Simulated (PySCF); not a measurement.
Homolysis of single bonds, series SiH2Cl-X. Isolated molecules, 0 K electronic values unless said otherwise. One relaxed conformer stands for each flexible species; it need not be the lowest. Strings in code marks are SMILES.

A: radical fragment (`[CH]=C`)
B: whole molecule (`Cl[SiH2]I`)
C: whole molecule (`[SiH3][SiH2]Cl`)
D: radical fragment (`[SiH3]`)
E: whole molecule (`C#C[SiH2]Cl`)
F: radical fragment (`[BH2]`)

Question: Order them by dipole moment (lowest first) at the level PBE-D3(BJ)/def2-TZVP // B3LYP-D3(BJ)/def2-TZVP run with PySCF 2.14.0.

Answer: D (0.03 D), F (0.51 D), A (0.72 D), B (0.94 D), C (1.31 D), E (1.54 D)
